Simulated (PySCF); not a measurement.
Gas-phase reaction: 5 N + 3 CH3 ⇌ 3 HCN + 2 NH3

Energies from PySCF (xtb for GFN2), thermal terms from the rigid-rotor harmonic-oscillator model, ideal gas at 1 bar. Table values come from the NASA 1993 polynomials. † marks an energy on the PBE0/def2-TZVP geometry and frequencies; other levels use their own. MP2 freezes the core. 6-31G* has spherical d functions here. Open shells (unrestricted): N (multiplicity 4), CH3 (multiplicity 2); the rest are closed-shell singlets. GFN2 has no spin-polarisation term. B3LYP is the form with VWN-RPA correlation. MP2 isn't extrapolated to the basis-set limit.

Levels: a) B3LYP/def2-TZVP†; b) MP2/def2-SVP†; c) HF/6-31G*; d) GFN2-xTB; e) PBE0/def2-QZVP†.

Question: Order the levels by the distance of their ΔH°(298 K) from the table for this reaction, closest first.

Answer: a (+11 kJ), e (+49 kJ), b (+147 kJ), c (+1544 kJ), d (-1774 kJ)

The table gives -2491 kJ. The order holds for this reaction alone, and for the 1993 entries, some of which have been revised since.
